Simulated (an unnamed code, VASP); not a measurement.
# Cross-check of Ta2NO2 (Ta2NO2 MXene bilayer, AB) between VASP and the unnamed code, part 2 of 2

Aim: how closely do two programs agree when they are given the same cell, functional and k mesh? The structure shown is the end of the unnamed-code relaxation below.

VASP 6.6.1 and the unnamed code.

So far: The starting structure; the unnamed code: relaxation, PBE with D4.

## Step 3: VASP: single point, PBE with D4

Level of this step: PBE with D4, zero-moment start; plane waves and PAW (O, Ta_pv, N) (VASP).

The same cell, functional, mesh and smearing now go to VASP, with its own data sets.

Lines of VASP's logs that name or quote its potential files are left out.

INCAR

```
SYSTEM = Ta2NO2
PREC = Accurate
ENCUT = 520
EDIFF = 1E-06
NELM = 200
ISMEAR = -1
SIGMA = 0.05
LREAL = .FALSE.
ALGO = Normal
GGA = PE
IVDW = 13
NBANDS = 54
ISPIN = 2
MAGMOM = -0 0 -0 0 0 0 -0 -0 -0 0
LASPH = .TRUE.
LMAXMIX = 4
LORBIT = 11
LWAVE = .FALSE.
LCHARG = .FALSE.
ISIF = 2
LDIPOL = .TRUE.
IDIPOL = 3
DIPOL = 0.5 0.5 0.5
LVHAR = .TRUE.
GGA_COMPAT = .FALSE.
NELMDL = -8
KPAR = 2
```

POSCAR

```
Ta2NO2
1.0
    3.1211035534      0.0000000000      0.0000000000
   -1.5605517767      2.7029549651      0.0000000000
    0.0000000000      0.0000000000     56.4433775456
O Ta N
4 4 2
Direct
    0.3333333333      0.6666666667      0.3922925542
    0.6666666667      0.3333333333      0.4728598218
    0.6666666667      0.3333333333      0.5271401784
    0.0000000000      0.0000000000      0.6077074458
    0.6666666667      0.3333333333      0.4115006190
    0.3333333333      0.6666666667      0.4536800120
    0.0000000000      0.0000000000      0.5463199880
    0.6666666667      0.3333333333      0.5884993809
    0.0000000000      0.0000000000      0.4325895611
    0.3333333333      0.6666666667      0.5674104389
```

KPOINTS

```
Automatic mesh
0
Gamma
12 12 1
0 0 0
```

PAW data sets: O, Ta_pv and N (PBE family, release 64).

Started as:

```console
mpirun -np 2 vasp_std
```

Numbers of over 12 decimals in the logs are rounded to 6 here.

The program printed:

```text
[banner, memory and clock lines left out]
running    2 mpi-ranks, on    1 nodes
 distrk:  each k-point on    1 cores,    2 groups
 distr:  one band on    1 cores,    1 groups

 POSCAR found type information on POSCAR O TaN
 POSCAR found :  3 types and      10 ions
 LDA part: xc-table for (Slater+PW92), standard interpolation
|                                                                             |
|           W    W    AA    RRRRR   N    N  II  N    N   GGGG   !!!           |
|           W    W   A  A   R    R  NN   N  II  NN   N  G    G  !!!           |
|           W    W  A    A  R    R  N N  N  II  N N  N  G       !!!           |
|           W WW W  AAAAAA  RRRRR   N  N N  II  N  N N  G  GGG   !            |
|           WW  WW  A    A  R   R   N   NN  II  N   NN  G    G                |
|           W    W  A    A  R    R  N    N  II  N    N   GGGG   !!!           |
|                                                                             |
|     One of the lattice vectors is very long (>50 A), but AMIN is rather     |
|     large. This can spoil convergence since charge sloshing might occur     |
|     along the long lattice vector. If problems with convergence are         |
|     observed, try to decrease AMIN to a smaller value (e.g. 0.01).          |
|     Note: This warning only applies if the self-consistency cycle is        |
|     used.                                                                   |
|                                                                             |

 POSCAR, INCAR and KPOINTS ok, starting setup
 FFT: planning ... GRIDC
 FFT: planning ... GRID_SOFT
 FFT: planning ... GRID
 WAVECAR not read
 entering main loop
       N       E                     dE             d eps       ncg     rms          rms(c)
DAV:   1     0.711015266806E+03    0.71102E+03   -0.39240E+04  5008   0.119E+03
DAV:   2    -0.358387496170E+02   -0.74685E+03   -0.72212E+03  5400   0.317E+02
DAV:   3    -0.115246136679E+03   -0.79407E+02   -0.77982E+02  4992   0.100E+02
DAV:   4    -0.117833655533E+03   -0.25875E+01   -0.25575E+01  5320   0.193E+01
DAV:   5    -0.117895584585E+03   -0.61929E-01   -0.61578E-01  5352   0.275E+00
DAV:   6    -0.117897445615E+03   -0.18610E-02   -0.18575E-02  5264   0.491E-01
DAV:   7    -0.117897517754E+03   -0.72139E-04   -0.72086E-04  5370   0.885E-02
DAV:   8    -0.117897520888E+03   -0.31333E-05   -0.31328E-05  4916   0.188E-02    0.538E+01
DAV:   9    -0.102517642780E+03    0.15380E+02   -0.75376E+01  4858   0.403E+01    0.227E+01
DAV:  10    -0.102067364083E+03    0.45028E+00   -0.60481E+00  4844   0.123E+01    0.123E+01
DAV:  11    -0.101899076251E+03    0.16829E+00   -0.90741E-01  5144   0.736E+00    0.118E+00
DAV:  12    -0.101903662877E+03   -0.45866E-02   -0.34465E-01  5248   0.559E+00    0.110E+00
DAV:  13    -0.101850822656E+03    0.52840E-01   -0.88443E-02  5098   0.297E+00    0.324E-01
DAV:  14    -0.101851212655E+03   -0.39000E-03   -0.18913E-02  4872   0.818E-01    0.251E-01
[...]
DAV:  23    -0.101851486570E+03   -0.23901E-04   -0.73533E-07  3428   0.262E-03    0.961E-04
DAV:  24    -0.101851519511E+03   -0.32941E-04   -0.64502E-07  3006   0.230E-03    0.101E-03
DAV:  25    -0.101851533418E+03   -0.13907E-04   -0.21012E-07  2736   0.132E-03    0.645E-04
DAV:  26    -0.101851541558E+03   -0.81403E-05   -0.16555E-07  2584   0.100E-03    0.321E-04
DAV:  27    -0.101851548000E+03   -0.64416E-05   -0.17462E-07  2692   0.819E-04    0.208E-04
DAV:  28    -0.101851550077E+03   -0.20775E-05   -0.55939E-08  2628   0.511E-04    0.169E-04
DAV:  29    -0.101851551894E+03   -0.18165E-05   -0.48800E-08  2626   0.405E-04    0.647E-05
DAV:  30    -0.101851552572E+03   -0.67830E-06   -0.26554E-08  2622   0.298E-04
   1 F= -.10394970E+03 E0= -.10393428E+03  d E =-.308436E-01  mag=     0.0000
```

From OUTCAR (step 3):

```text
ion  position               nearest neighbor table
   1  0.333  0.667  0.392-   5 2.10   5 2.10   5 2.10
   2  0.667  0.333  0.473-   6 2.10   6 2.10   6 2.10
   3  0.667  0.333  0.527-   7 2.10   7 2.10   7 2.10
   4  0.000  0.000  0.608-   8 2.10   8 2.10   8 2.10
   5  0.667  0.333  0.412-   1 2.10   1 2.10   1 2.10   9 2.16   9 2.16   9 2.16   6 2.99   6 2.99
                             6 2.99
   6  0.333  0.667  0.454-   2 2.10   2 2.10   2 2.10   9 2.16   9 2.16   9 2.16   5 2.99   5 2.99
                             5 2.99
   7  0.000  0.000  0.546-   3 2.10   3 2.10   3 2.10  10 2.16  10 2.16  10 2.16   8 2.99   8 2.99
                             8 2.99
   8  0.667  0.333  0.588-   4 2.10   4 2.10   4 2.10  10 2.16  10 2.16  10 2.16   7 2.99   7 2.99
                             7 2.99
   9  0.000  0.000  0.433-   5 2.16   5 2.16   5 2.16   6 2.16   6 2.16   6 2.16
  10  0.333  0.667  0.567-   8 2.16   8 2.16   8 2.16   7 2.16   7 2.16   7 2.16

  LATTYP: Found a hexagonal cell.
 ALAT       =     3.1211035534
 C/A-ratio  =    18.0844296192

 Subroutine GETGRP returns: Found 12 space group operations
 (whereof  6 operations were pure point group operations)

The static configuration has the point symmetry C_3v.
 The point group associated with its full space group is D_3d.

 Found     19 irreducible k-points:

   k-points           NKPTS =     19   k-points in BZ     NKDIM =     19   number of bands    NBANDS=     54

   dimension x,y,z NGX =    24 NGY =   24 NGZ =  420
   dimension x,y,z NGXF=    48 NGYF=   48 NGZF=  840

   ENCUT  =  520.0 eV  38.22 Ry    6.18 a.u.   5.80  5.80104.95*2*pi/ulx,y,z

   NELECT =      78.0000    total number of electrons

 k-points in reciprocal lattice and weights: Automatic mesh
   0.00000000  0.00000000  0.00000000       0.007
   0.08333333 -0.00000000  0.00000000       0.042
   0.16666667 -0.00000000  0.00000000       0.042
   0.25000000 -0.00000000  0.00000000       0.042
   0.33333333 -0.00000000  0.00000000       0.042
   0.41666667 -0.00000000  0.00000000       0.042
   0.50000000 -0.00000000  0.00000000       0.021
   0.08333333  0.08333333  0.00000000       0.042
   0.16666667  0.08333333  0.00000000       0.083
[...]
0.33333333  0.25000000  0.00000000       0.083
   0.33333333  0.33333333  0.00000000       0.014

 dipolmoment           0.000000      0.000000     -0.000000 electrons x Angstroem

 average (electrostatic) potential at core
       1 -79.0440       2 -79.0542       3 -79.0542       4 -79.0440       5 -46.8797
       6 -46.8782       7 -46.8782       8 -46.8797       9 -73.3452      10 -73.3452

 E-fermi :  -2.3588

 spin component 1
 k-point     1 :       0.0000    0.0000    0.0000
  band No.  band energies     occupation
    ...
     38      -3.6500      1.00000
     39      -3.6495      1.00000
     40      -3.6495      1.00000
     41      -2.7907      0.99982
     42      -2.7582      0.99966
     43      -0.9992      0.00000
     44      -0.9992      0.00000
     45      -0.9981      0.00000
     46      -0.9981      0.00000
     47      -0.4555      0.00000
    ...

 k-point     2 :       0.0833   -0.0000    0.0000
  band No.  band energies     occupation
    ...
     38      -3.6245      1.00000
     39      -3.3531      1.00000
     40      -3.3506      1.00000
     41      -2.7503      0.99960
     42      -2.7195      0.99926
     43      -0.9112      0.00000
     44      -0.9088      0.00000
     45      -0.8927      0.00000
     46      -0.8858      0.00000
     47      -0.4008      0.00000
    ...

 k-point     3 :       0.1667   -0.0000    0.0000
  band No.  band energies     occupation
    ...
     37      -3.9536      1.00000
     38      -3.9079      1.00000
     39      -2.7469      0.99957
     40      -2.7429      0.99954
     41      -2.3876      0.64010
     42      -2.3507      0.45971
     43      -0.7362      0.00000
     44      -0.7117      0.00000
     45      -0.5876      0.00000
     46      -0.5852      0.00000
    ...

 k-point     4 :       0.2500   -0.0000    0.0000
  band No.  band energies     occupation
    ...
     34      -7.0701      1.00000
     35      -6.5081      1.00000
     36      -6.4185      1.00000
     37      -4.2916      1.00000
     38      -4.2262      1.00000
     39      -2.0887      0.00449
     40      -2.0848      0.00415
     41      -1.8901      0.00008
     42      -1.8520      0.00004
     43      -0.7852      0.00000
    ...

 k-point     5 :       0.3333   -0.0000    0.0000
  band No.  band energies     occupation
    ...
     34      -7.0546      1.00000
     35      -6.6878      1.00000
     36      -6.5483      1.00000
     37      -4.5430      1.00000
     38      -4.4652      1.00000
     39      -1.3891      0.00000
     40      -1.3866      0.00000
     41      -1.3819      0.00000
     42      -1.3549      0.00000
     43      -0.9632      0.00000
    ...

 k-point     6 :       0.4167   -0.0000    0.0000
  band No.  band energies     occupation
    ...
     34      -6.9506      1.00000
     35      -6.6519      1.00000
     36      -6.4881      1.00000
     37      -4.6773      1.00000
     38      -4.5786      1.00000
     39      -1.1830      0.00000
     40      -1.1774      0.00000
     41      -0.8268      0.00000
     42      -0.8145      0.00000
     43      -0.7465      0.00000
    ...

  DFT-D4 for vdW energy calculation

  Edisp (eV):   -2.09815

  Total       0.03071     0.03071    -0.02987     0.00000     0.00000     0.00000
  in kB       0.10332     0.10332    -0.10049     0.00000     0.00000     0.00000
  external pressure =        0.04 kB  Pullay stress =        0.00 kB

  energy-cutoff  :      520.00
  volume of cell :      476.17
      direct lattice vectors                 reciprocal lattice vectors
     3.121103553  0.000000000  0.000000000     0.320399494  0.184982734  0.000000000
    -1.560551777  2.702954965  0.000000000     0.000000000  0.369965469  0.000000000
     0.000000000  0.000000000 56.443377546     0.000000000  0.000000000  0.017716870

 POSITION                                       TOTAL-FORCE (eV/Angst)
 -----------------------------------------------------------------------------------
     -0.00000      1.80197     22.14232         0.000000      0.000000     -0.012460
      1.56055      0.90098     26.68981         0.000000     -0.000000      0.011293
      1.56055      0.90098     29.75357         0.000000      0.000000     -0.011293
      0.00000      0.00000     34.30106        -0.000000      0.000000      0.012460
      1.56055      0.90098     23.22648        -0.000000      0.000000     -0.004861
     -0.00000      1.80197     25.60723        -0.000000     -0.000000      0.002380
      0.00000      0.00000     30.83615         0.000000      0.000000     -0.002380
      1.56055      0.90098     33.21689         0.000000     -0.000000      0.004861
      0.00000      0.00000     24.41682        -0.000000      0.000000      0.004189
     -0.00000      1.80197     32.02656        -0.000000      0.000000     -0.004189
 -----------------------------------------------------------------------------------
    total drift:                               -0.000000      0.000000     -0.000013

  FREE ENERGIE OF THE ION-ELECTRON SYSTEM (eV)
  ---------------------------------------------------
  free  energy   TOTEN  =      -103.9497009351 eV

  energy  without entropy=     -103.9188573608  energy(sigma->0) =     -103.93427915

 vacuum level on the upper side and lower side of the slab         2.891         2.891

 total charge
# of ion       s       p       d       tot
------------------------------------------
    1        1.567   3.459   0.000   5.025
    2        1.567   3.459   0.000   5.027
    3        1.567   3.459   0.000   5.027
    4        1.567   3.459   0.000   5.025
    5        0.292   6.251   2.350   8.893
    6        0.292   6.251   2.352   8.894
    7        0.292   6.251   2.352   8.894
    8        0.292   6.251   2.350   8.893
    9        1.242   2.565   0.000   3.807
   10        1.242   2.565   0.000   3.807
--------------------------------------------------
tot          9.920  43.968   9.403  63.291

 magnetization (x)
# of ion       s       p       d       tot
------------------------------------------
    1        0.000  -0.000   0.000  -0.000
    2       -0.000   0.000   0.000   0.000
    3       -0.000   0.000   0.000   0.000
    4        0.000  -0.000   0.000  -0.000
    5        0.000  -0.000   0.000   0.000
    6       -0.000  -0.000   0.000   0.000
    7       -0.000  -0.000   0.000   0.000
    8        0.000  -0.000   0.000   0.000
    9       -0.000  -0.000   0.000  -0.000
   10       -0.000  -0.000   0.000  -0.000
--------------------------------------------------
tot         -0.000  -0.000   0.000   0.000

[... 1 further part left out ...]
```

## Step 4: Differences

Known differences besides the potentials themselves: the unnamed code cuts the interaction across the vacuum, VASP repeats the sheet with a dipole correction (LDIPOL); the data sets hold 86 valence electrons in the unnamed code (on its default PAW (the set named soft_2) files) and 78 in VASP; the cutoff is 420 eV in the unnamed code and 520 eV in VASP. Total energies have different zeros and are not compared.

The largest component of a force difference here is 12 meV/Å. Where the cell holds vacuum, a pressure given here is an average over it and none of the material.

## Step 5: Outcome

| Item | Value |
| --- | --- |
| r.m.s. force difference (single point, PBE with D4) | 4.6 meV/Å |

**Reading.** The r.m.s. force difference is 4.6 meV/Å (single point, PBE with D4), within the 12 meV/Å picked in this series as the mark of a large difference. The data sets hold unlike numbers of valence electrons (86 in the unnamed code and 78 in VASP), so part of the differences may come from the potentials. Such differences can come from data sets, numerical settings and the points named under the comparisons, not from the functional's error against experiment.

[Lines on the potential files, build, host, timing and source positions are cut from VASP's logs without a mark.]

[Logs are printed without paths, hosts, clocks, repeated set-up lines and the standing remarks that a program may print on its own settings, such as how far it seeks lower states.]

[Hosts, paths, dates, database ids (printed as entryN), source tags and the programs' standing remarks are cut or masked in the printed files.]

[VASP runs that did not converge can be left out without a line of their own.]
